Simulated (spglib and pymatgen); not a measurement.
Space group R-3m, hexagonal axes (No. 166); a = b = 3.0814 Å, c = 14.4413 Å, α = β = 90.00°, γ = 120.00°

| atom | site | symmetry | x | y | z |
|---|---|---|---|---|---|
| Ti | 6c | 3m | 0.0000 | 0.0000 | 0.2455 |
| C | 3b | -3m | 0.0000 | 0.0000 | 0.5000 |

### Question
Generate every atomic position in the conventional cell.

### Answer
9 atoms, in fractional coordinates:

```
atom       x       y       z
----  ------  ------  ------
Ti    0.0000  0.0000  0.2455
Ti    0.0000  0.0000  0.7545
Ti    0.3333  0.6667  0.4212
Ti    0.3333  0.6667  0.9122
Ti    0.6667  0.3333  0.0878
Ti    0.6667  0.3333  0.5788
C     0.0000  0.0000  0.5000
C     0.3333  0.6667  0.1667
C     0.6667  0.3333  0.8333
```

The structure is the DFT-relaxed one (GGA, GGA+U or r2SCAN) of Materials Project entry mp-1217106. By spglib and pymatgen, symprec 0.01 Å.
